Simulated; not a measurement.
## Hyperfine shifts in Li2Fe5P4O16 from spin-polarised DFT

How far does Fe shift the 7Li, 31P and 17O resonances of Li2Fe5P4O16 at 298 K?

Program: an electronic-structure code. Level of theory: DFT, PBEsol+U, plane-wave PAW, default files (PAW set soft_2), collinear spin, scalar-relativistic. Results are calculated unless marked as measured.

### Step 1. Set-up

The cell holds 27 atoms: 5 Fe, 4 P, 16 O and 2 Li. Its edges and angles: a = 5.330 Å, b = 8.125 Å, c = 8.312 Å, α = 111.2°, β = 91.3°, γ = 101.4°.

The cell is a computed entry of the Materials Project; it need not be the form that is stable at ambient conditions. The atoms were relaxed beforehand at this level of theory at fixed cell, with all moments parallel.

### Step 2. The ferromagnetic state

With all Fe moments parallel, the spin density at each nucleus is that of the fully magnetised paramagnet. A Hubbard U holds the open shell closer to the ion than the plain functional does, which changes how much spin reaches the ligands.

File input.yaml:

```yaml
crystal:
  lattice:
    - [5.3296847058, 0.0, 0.0]
    - [-1.6121647826, 7.9631570258, 0.0]
    - [-0.1933677282, -3.1051101574, 7.7083368468]
  atoms:
    - { symbol: Fe, position: [0.0968389627, 0.2484609746, 0.7901142137], spin: 4.0 }
    - { symbol: Fe, position: [0.9031610373, 0.7515390254, 0.2098857863], spin: 4.0 }
    - { symbol: Fe, position: [0.0, 0.0, 0.0], spin: 4.0 }
    - { symbol: Fe, position: [0.6272333255, 0.4011773532, 0.6573967895], spin: 4.0 }
    - { symbol: Fe, position: [0.3727666745, 0.5988226468, 0.3426032105], spin: 4.0 }
    - { symbol: P, position: [0.368887814, 0.70113293, 0.9893423018] }
    - { symbol: P, position: [0.631112186, 0.29886707, 0.0106576982] }
    - { symbol: P, position: [0.1139393007, 0.215498211, 0.4184437942] }
    - { symbol: P, position: [0.8860606993, 0.784501789, 0.5815562058] }
    - { symbol: O, position: [0.7660255287, 0.1832018637, 0.0808779079] }
    - { symbol: O, position: [0.2339744713, 0.8167981363, 0.9191220921] }
    - { symbol: O, position: [0.3628685777, 0.5158712478, 0.8486204498] }
    - { symbol: O, position: [0.6371314223, 0.4841287522, 0.1513795502] }
    - { symbol: O, position: [0.2803591852, 0.2039124252, 0.5710648234] }
    - { symbol: O, position: [0.7196408148, 0.7960875748, 0.4289351766] }
    - { symbol: O, position: [0.3520217941, 0.1840274616, 0.933506788] }
    - { symbol: O, position: [0.6479782059, 0.8159725384, 0.066493212] }
    - { symbol: O, position: [0.2617867426, 0.3740004173, 0.3767230316] }
    - { symbol: O, position: [0.7382132574, 0.6259995827, 0.6232769684] }
    - { symbol: O, position: [0.7721933551, 0.3258334341, 0.8540268227] }
    - { symbol: O, position: [0.2278066449, 0.6741665659, 0.1459731773] }
    - { symbol: O, position: [0.8964874379, 0.9632296053, 0.7418780131] }
    - { symbol: O, position: [0.1035125621, 0.0367703947, 0.2581219869] }
    - { symbol: O, position: [0.8388015289, 0.2288986506, 0.4669470381] }
    - { symbol: O, position: [0.1611984711, 0.7711013494, 0.5330529619] }
    - { symbol: Li, position: [0.6055229128, 0.0862578772, 0.2509176306] }
    - { symbol: Li, position: [0.3944770872, 0.9137421228, 0.7490823694] }
magnetization:
  spin_polarized: true
kpoints:
  mp_grid: { grid: [5, 4, 3] }
scf:
  lower_state_search: "off"
  occupations: { method: fermi_dirac, width: 0.02 }
hamiltonian:
  xc: pbesol
  hubbard: [{ species: Fe, l: d, u_eff: 4 }]
output:
  efg:
    contact_densities: true
    quadrupole_moments_barn: { O: -0.02558, Li: -0.0401 }
  forces: false
  write_density: true
  write_potential: true
  elf: true
  volumetric_format: npy
```

On the command line:

```console
$ dft run input.yaml --threads 4 --pin off --max-ram 16384MiB --backend cpu --events-out ev --progress --plain --runs-dir out
```

Numbers of over 12 decimals in the logs are rounded to 6 here.

The program printed:

```text
[a pick of lines, long numbers rounded; other set-up, energy and force rows are left out]
Functional definition: PBEsol
Crystal: 27 atoms, lattice volume = 327.150 Å³
Basis set: ecut = 420 eV, 6387 PW (Γ)
Symmetry: 2 space group operations
Magnetic group: BNS 2.4 (UNI 4), of the structure as read, at distance tolerance 6.9e-5 Å
k-points: 31 of 60
Functional: x = pbesol(κ = 0.804, μ = 0.123457), c = pbesol(β = 0.046)
SCF iter   1: F=—  HF=-34613.056865 eV  |F-HF|=—  |Δ(HF+E_count)|=         —  Δρ=2.91e-1 (↑8.39e-2 ↓2.91e-1)  dr2=5.06e2  dr2_m=3.73e1  M=9.883 μB ∫|m|=10.024 μB  β_m=0.30  ethr=3.10e-3  ⟨swp⟩=6.9  Hψ=37670  notcnv=0  defer=132
preconditioner: auto → Kerker (q_TF=auto, 2.518 Å⁻¹)  [metal: Δε(μ)=0.000 eV  Ē_g=13.919 eV  σ=0.020 eV  W_gap=0.01  n_scr=84 (ndim 8)  ℏωp=25.8 eV  f_vac=0.046  D(μ)=25.54/eV (n_scr^D=286)]
SCF iter   2: F=—  HF=-34591.378740 eV  |F-HF|=—  |Δ(HF+E_count)|=    2.17e1  Δρ=9.28e-2 (↑6.23e-2 ↓9.28e-2)  dr2=5.48e1  dr2_m=3.21e0  M=20.000 μB ∫|m|=20.068 μB  β_m=0.30  ethr=3.10e-3  ⟨swp⟩=4.4  Hψ=19847  notcnv=0  defer=1452
preconditioner: auto → Resta (q_TF=auto, 2.518 Å⁻¹)  ε∞=4.2  [insulator: Δε(μ)=0.157 eV  Ē_g=14.458 eV  σ=0.020 eV  W_gap=0.96  n_scr=84 (ndim 8)  ℏωp=25.8 eV  f_vac=0.041  D(μ)=0.77/eV (n_scr^D=0)  ε∞_Penn≈4.2]
SCF iter   3: F=—  HF=-34585.356126 eV  |F-HF|=—  |Δ(HF+E_count)|=    6.02e0  Δρ=9.36e-2 (↑3.24e-2 ↓9.36e-2)  dr2=4.76e1  dr2_m=4.94e0  M=20.000 μB ∫|m|=20.043 μB  β_m=0.30  ethr=3.10e-3  ⟨swp⟩=3.1  Hψ=17616  notcnv=0  defer=1468
SCF iter   4: F=—  HF=-34583.503766 eV  |F-HF|=—  |Δ(HF+E_count)|=    1.85e0  Δρ=6.05e-2 (↑2.23e-2 ↓6.05e-2)  dr2=1.55e1  dr2_m=2.22e0  M=20.000 μB ∫|m|=20.029 μB  β_m=0.30  ethr=3.10e-3  ⟨swp⟩=2.7  Hψ=17081  notcnv=0  defer=1464
SCF iter   5: F=—  HF=-34585.414995 eV  |F-HF|=—  |Δ(HF+E_count)|=    1.91e0  Δρ=1.03e-1 (↑1.69e-2 ↓1.03e-1)  dr2=5.86e1  dr2_m=6.53e0  M=20.000 μB ∫|m|=20.056 μB  β_m=0.16  ethr=3.10e-3  ⟨swp⟩=3.8  Hψ=15530  notcnv=0  defer=1466  recentre
SCF iter   6: F=—  HF=-34583.734233 eV  |F-HF|=—  |Δ(HF+E_count)|=    1.68e0  Δρ=4.25e-2 (↑1.57e-2 ↓4.25e-2)  dr2=5.28e0  dr2_m=1.14e0  M=20.000 μB ∫|m|=20.029 μB  β_m=0.18  ethr=3.10e-3  ⟨swp⟩=2.6  Hψ=16433  notcnv=0  defer=1469
SCF iter   7: F=—  HF=-34585.012556 eV  |F-HF|=—  |Δ(HF+E_count)|=    1.28e0  Δρ=3.16e-2 (↑1.13e-2 ↓3.16e-2)  dr2=2.02e0  dr2_m=6.59e-1  M=20.000 μB ∫|m|=20.032 μB  β_m=0.38  ethr=2.61e-3  ⟨swp⟩=2.1  Hψ=9399  notcnv=0  defer=1473
SCF iter   8: F=—  HF=-34587.066269 eV  |F-HF|=—  |Δ(HF+E_count)|=    2.05e0  Δρ=1.34e-2 (↑6.40e-3 ↓1.34e-2)  dr2=7.29e-1  dr2_m=1.04e-1  M=20.000 μB ∫|m|=20.034 μB  β_m=0.48  ethr=1.00e-3  ⟨swp⟩=3.9  Hψ=14739  notcnv=0  defer=1462
SCF iter   9: F=—  HF=-34587.188422 eV  |F-HF|=—  |Δ(HF+E_count)|=   1.22e-1  Δρ=9.02e-3 (↑1.55e-3 ↓9.02e-3)  dr2=3.05e-1  dr2_m=5.75e-2  M=20.000 μB ∫|m|=20.035 μB  β_m=0.66  ethr=3.61e-4  ⟨swp⟩=3.1  Hψ=16445  notcnv=0  defer=1444
SCF iter  10: F=—  HF=-34587.249006 eV  |F-HF|=—  |Δ(HF+E_count)|=   6.06e-2  Δρ=6.46e-3 (↑9.76e-4 ↓6.46e-3)  dr2=2.05e-1  dr2_m=2.98e-2  M=20.000 μB ∫|m|=20.034 μB  β_m=0.83  ethr=1.51e-4  ⟨swp⟩=3.0  Hψ=9129  notcnv=0  defer=1444
[...]
SCF iter  39: F=—  HF=-34587.269241 eV  |F-HF|=—  |Δ(HF+E_count)|=   8.46e-6  Δρ=4.16e-5 (↑1.15e-5 ↓4.16e-5)  dr2=2.11e-6  dr2_m=1.25e-6  M=20.000 μB ∫|m|=20.028 μB  β_m=0.60  ethr=1.27e-9  ⟨swp⟩=3.0  Hψ=16962  notcnv=0  defer=1468
SCF iter  40: F=—  HF=-34587.269256 eV  |F-HF|=—  |Δ(HF+E_count)|=   1.47e-5  Δρ=2.53e-5 (↑7.92e-6 ↓2.53e-5)  dr2=9.79e-7  dr2_m=4.53e-7  M=20.000 μB ∫|m|=20.028 μB  β_m=0.98  ethr=1.05e-9  ⟨swp⟩=3.0  Hψ=18833  notcnv=0  defer=1468
SCF iter  41: F=—  HF=-34587.269262 eV  |F-HF|=—  |Δ(HF+E_count)|=   5.93e-6  Δρ=2.15e-5 (↑9.19e-6 ↓2.15e-5)  dr2=8.48e-7  dr2_m=3.25e-7  M=20.000 μB ∫|m|=20.028 μB  β_m=0.65  ethr=4.85e-10  ⟨swp⟩=2.1  Hψ=13567  notcnv=0  defer=1468
SCF iter  42: F=—  HF=-34587.269273 eV  |F-HF|=—  |Δ(HF+E_count)|=   1.14e-5  Δρ=1.57e-5 (↑4.08e-6 ↓1.57e-5)  dr2=3.48e-7  dr2_m=1.79e-7  M=20.000 μB ∫|m|=20.028 μB  β_m=1.00  ethr=4.20e-10  ⟨swp⟩=3.0  Hψ=17309  notcnv=0  defer=1468
SCF iter  43: F=—  HF=-34587.269275 eV  |F-HF|=—  |Δ(HF+E_count)|=   1.49e-6  Δρ=1.45e-5 (↑5.64e-6 ↓1.45e-5)  dr2=4.45e-7  dr2_m=1.36e-7  M=20.000 μB ∫|m|=20.028 μB  β_m=0.93  ethr=1.72e-10  ⟨swp⟩=2.3  Hψ=13616  notcnv=0  defer=1468
SCF iter  44: F=—  HF=-34587.269279 eV  |F-HF|=—  |Δ(HF+E_count)|=   3.90e-6  Δρ=1.21e-5 (↑7.33e-6 ↓1.21e-5)  dr2=4.46e-7  dr2_m=9.21e-8  M=20.000 μB ∫|m|=20.028 μB  β_m=1.00  ethr=1.72e-10  ⟨swp⟩=3.0  Hψ=19600  notcnv=0  defer=1468
SCF iter  45: F=—  HF=-34587.269280 eV  |F-HF|=—  |Δ(HF+E_count)|=   1.21e-6  Δρ=1.09e-5 (↑8.16e-6 ↓1.09e-5)  dr2=4.98e-7  dr2_m=6.43e-8  M=20.000 μB ∫|m|=20.028 μB  β_m=1.00  ethr=1.72e-10  ⟨swp⟩=2.8  Hψ=14147  notcnv=0  defer=1468
SCF iter  46: F=—  HF=-34587.269281 eV  |F-HF|=—  |Δ(HF+E_count)|=   1.17e-6  Δρ=9.11e-6 (↑6.85e-6 ↓9.11e-6)  dr2=3.76e-7  dr2_m=4.16e-8  M=20.000 μB ∫|m|=20.028 μB  β_m=1.00  ethr=1.72e-10  ⟨swp⟩=3.0  Hψ=15898  notcnv=0  defer=1468
[...]
electrostatic potential = -1489.593031 V   contact ρ = 15949.882080 e/Å³   contact ρ_s (e/Å³): all electrons +0.500911, valence +0.491229
  atom  10  O  V_zz =    +9.417050   η = 0.4032   by run symmetry: allowed   C_q = -5.8246 MHz
            electrostatic potential = -620.537388 V   contact ρ = 2142.127540 e/Å³   contact ρ_s (e/Å³): all electrons +0.504282, valence +0.558399
  atom  11  O  V_zz =    +9.417050   η = 0.4032   by run symmetry: allowed   C_q = -5.8246 MHz
            electrostatic potential = -620.537388 V   contact ρ = 2142.127540 e/Å³   contact ρ_s (e/Å³): all electrons +0.504282, valence +0.558399
  atom  12  O  V_zz =    +9.247274   η = 0.5375   by run symmetry: allowed   C_q = -5.7196 MHz
            electrostatic potential = -620.698236 V   contact ρ = 2142.705136 e/Å³   contact ρ_s (e/Å³): all electrons +0.884968, valence +0.940247
  atom  13  O  V_zz =    +9.247274   η = 0.5375   by run symmetry: allowed   C_q = -5.7196 MHz
            electrostatic potential = -620.698236 V   contact ρ = 2142.705136 e/Å³   contact ρ_s (e/Å³): all electrons +0.884968, valence +0.940247
  atom  14  O  V_zz =    +8.302821   η = 0.6452   by run symmetry: allowed   C_q = -5.1355 MHz
            electrostatic potential = -620.378643 V   contact ρ = 2142.506226 e/Å³   contact ρ_s (e/Å³): all electrons +0.658134, valence +0.737101
  atom  15  O  V_zz =    +8.302821   η = 0.6452   by run symmetry: allowed   C_q = -5.1355 MHz
            electrostatic potential = -620.378643 V   contact ρ = 2142.506226 e/Å³   contact ρ_s (e/Å³): all electrons +0.658134, valence +0.737101
  atom  16  O  V_zz =    +8.961314   η = 0.1466   by run symmetry: allowed   C_q = -5.5428 MHz
            electrostatic potential = -620.205963 V   contact ρ = 2142.441301 e/Å³   contact ρ_s (e/Å³): all electrons +0.731846, valence +0.807809
  atom  17  O  V_zz =    +8.961314   η = 0.1466   by run symmetry: allowed   C_q = -5.5428 MHz
            electrostatic potential = -620.205963 V   contact ρ = 2142.441301 e/Å³   contact ρ_s (e/Å³): all electrons +0.731846, valence +0.807809
  atom  18  O  V_zz =   +10.016220   η = 0.0839   by run symmetry: allowed   C_q = -6.1952 MHz
            electrostatic potential = -620.762384 V   contact ρ = 2141.653868 e/Å³   contact ρ_s (e/Å³): all electrons +0.452156, valence +0.528002
  atom  19  O  V_zz =   +10.016220   η = 0.0839   by run symmetry: allowed   C_q = -6.1952 MHz
            electrostatic potential = -620.762384 V   contact ρ = 2141.653868 e/Å³   contact ρ_s (e/Å³): all electrons +0.452156, valence +0.528002
  atom  20  O  V_zz =    +9.247716   η = 0.6723   by run symmetry: allowed   C_q = -5.7199 MHz
            electrostatic potential = -620.010405 V   contact ρ = 2141.825398 e/Å³   contact ρ_s (e/Å³): all electrons +0.639969, valence +0.725757
  atom  21  O  V_zz =    +9.247716   η = 0.6723   by run symmetry: allowed   C_q = -5.7199 MHz
            electrostatic potential = -620.010405 V   contact ρ = 2141.825398 e/Å³   contact ρ_s (e/Å³): all electrons +0.639969, valence +0.725757
  atom  22  O  V_zz =    +8.569921   η = 0.1763   by run symmetry: allowed   C_q = -5.3007 MHz
            electrostatic potential = -620.407081 V   contact ρ = 2142.575686 e/Å³   contact ρ_s (e/Å³): all electrons +0.847014, valence +0.919369
  atom  23  O  V_zz =    +8.569921   η = 0.1763   by run symmetry: allowed   C_q = -5.3007 MHz
            electrostatic potential = -620.407081 V   contact ρ = 2142.575686 e/Å³   contact ρ_s (e/Å³): all electrons +0.847014, valence +0.919369
  atom  24  O  V_zz =    +9.322012   η = 0.3337   by run symmetry: allowed   C_q = -5.7659 MHz
            electrostatic potential = -620.701764 V   contact ρ = 2142.506641 e/Å³   contact ρ_s (e/Å³): all electrons +0.477883, valence +0.517446
  atom  25  O  V_zz =    +9.322012   η = 0.3337   by run symmetry: allowed   C_q = -5.7659 MHz
            electrostatic potential = -620.701764 V   contact ρ = 2142.506641 e/Å³   contact ρ_s (e/Å³): all electrons +0.477883, valence +0.517446
  atom  26  Li V_zz =    +0.181010   η = 0.8356   by run symmetry: allowed   C_q = -0.1755 MHz
            electrostatic potential = -167.993626 V   contact ρ = 92.867160 e/Å³   contact ρ_s (e/Å³): all electrons +0.002228, valence +0.002131
  atom  27  Li V_zz =    +0.181010   η = 0.8356   by run symmetry: allowed   C_q = -0.1755 MHz
            electrostatic potential = -167.993626 V   contact ρ = 92.867160 e/Å³   contact ρ_s (e/Å³): all electrons +0.002228, valence +0.002131
--- Band table (eV; the first three rows and the last of 62) ---
  k-point 0 ↑: bands = ["-82.2728", "-82.1428", "-82.1427", "-82.1322", "-82.1321", "-49.4858", "-49.3834", "-49.3832", "-49.3668", "-49.3668", "-48.1208", "-47.8782", "-47.8779", "-47.8232", "-47.8230", "-47.7427", "-47.7426", "-47.7317", "-47.6875", "-47.6875", "-37.9606", "-37.9603", "-15.3846", "-15.1419", "-15.0929", "-15.0433", "-13.0215", "-13.0072", "-12.8705", "-12.7998", "-12.6972", "-12.6765", "-12.6109",  [...]
  k-point 1 ↑: bands = ["-82.2728", "-82.1427", "-82.1427", "-82.1322", "-82.1321", "-49.4858", "-49.3834", "-49.3832", "-49.3668", "-49.3668", "-48.1208", "-47.8782", "-47.8779", "-47.8233", "-47.8230", "-47.7427", "-47.7427", "-47.7317", "-47.6875", "-47.6875", "-37.9606", "-37.9603", "-15.3554", "-15.1444", "-15.1217", "-15.0517", "-13.0074", "-12.9688", "-12.8465", "-12.7601", "-12.7412", "-12.6963", "-12.6555",  [...]
  k-point 2 ↑: bands = ["-82.2728", "-82.1428", "-82.1427", "-82.1322", "-82.1321", "-49.4858", "-49.3834", "-49.3832", "-49.3668", "-49.3668", "-48.1208", "-47.8782", "-47.8779", "-47.8232", "-47.8230", "-47.7427", "-47.7426", "-47.7317", "-47.6875", "-47.6875", "-37.9606", "-37.9603", "-15.3537", "-15.1766", "-15.0858", "-15.0548", "-13.0283", "-12.9659", "-12.8659", "-12.7773", "-12.7201", "-12.6840", "-12.6147",  [...]
  k-point 30 ↓: bands = ["-78.0439", "-77.9487", "-77.9487", "-77.9281", "-77.9281", "-44.6814", "-44.6089", "-44.6088", "-44.5867", "-44.5865", "-44.2446", "-44.0899", "-44.0892", "-44.0507", "-44.0504", "-44.0069", "-43.9661", "-43.9658", "-43.9478", "-43.9478", "-37.9599", "-37.9597", "-15.1670", "-15.0546", "-15.0011", "-14.9374", "-12.8892", "-12.8539", "-12.8035", "-12.6548", "-12.6167", "-12.5455", "-12.5150", [...]
Occupation matrices written to <dir>
[key lines of the parts left out:]
SCF converged after 48 iterations
Magnetization: 20.0000 μB (111.0000 up, 91.0000 down)
Free energy (F): -34587.269282 eV
Fermi energy:    7.500028 eV
```

It took 3 min on 4 threads of Intel Xeon Platinum 8488C (Sapphire Rapids), shared host; peak memory 2.9 GiB; 11 min of CPU time.

The cell holds 20.00 μB on 5 Fe, so S = 2.00. The contact field is B = (2μ₀/3) μB ρ_s, 7.769 T for 1 e/Å³, and A_iso = γB/(2πS) sums over all ions. The valence part leaves out the polarisation of the shells that the files keep in the core (H has none; for Li and Na most or all inner electrons count as valence):

```
site  atom  atoms in cell                                                                    links to Fe  field (T)  valence part (T)  A_iso (MHz)
  Li    26              2                     3 Fe through links of 81° (1), 95 to 102° (2) and 109° (1)     0.0173            0.0166        0.143
P(1)     6              2                      7 Fe through links of 123 to 131° (4) and 135 to 141° (3)       3.74              3.67         32.3
P(2)     8              2  6 Fe through links of 112 to 114° (2), 125 to 130° (2), 142° (1) and 165° (1)       3.89              3.82         33.6
O(1)    10              2                                                       bonded to 1 Fe at 2.07 Å       3.92              4.34        -11.3
O(2)    12              2                                                       bonded to 2 Fe at 2.22 Å       6.88              7.31        -19.9
O(3)    14              2                                               bonded to 2 Fe at 2.04 to 2.11 Å       5.11              5.73        -14.8
O(4)    16              2                                               bonded to 2 Fe at 2.05 to 2.37 Å       5.69              6.28        -16.4
O(5)    18              2                                                       bonded to 1 Fe at 1.93 Å       3.51              4.10        -10.1
O(6)    20              2                                               bonded to 2 Fe at 1.98 to 2.12 Å       4.97              5.64        -14.4
O(7)    22              2                                               bonded to 2 Fe at 2.10 to 2.24 Å       6.58              7.14        -19.0
O(8)    24              2                                                       bonded to 1 Fe at 2.20 Å       3.71              4.02        -10.7
```

Spin density in the bc plane at fractional x = 0.363, with atoms of Fe and P and O and Li within 0.2 Å of it.

Ten even steps from '_' (0.0 e/Å³) to '@' (5.9 e/Å³), each cell a mean:
```
______________________________________________
______________________________________________
______________________________________________
______________________________________________
______________________________________________
______________________________________________
______________________________________________
______________________________________________
______________________________________________
______________________________________________
______________________________________________
______________________________________________
______________________________________________
__________________________::--..______________
________________________::@@@@--______________
________________________--%%##::______________
__________________________....________________
______________________________________________
______________________________________________
______________________________________________
______________________________________________
______________________________________________
______________________________________________
```
Columns run along b (8.1 Å), rows up along c (8.3 Å). Atoms in or near the plane, at fractional coordinates: Fe at (0.60, 0.34), P at (0.70, 0.99), O at (0.52, 0.85), O at (0.18, 0.93), Li at (0.91, 0.75).

(Part 1 of 2 ends here.)

[Logs are printed without paths, hosts, clocks, repeated set-up lines and the standing remarks that a program may print on its own settings, such as how far it seeks lower states.]

[Hosts, paths, dates, database ids (printed as entryN), source tags and the programs' standing remarks are cut or masked in the printed files.]
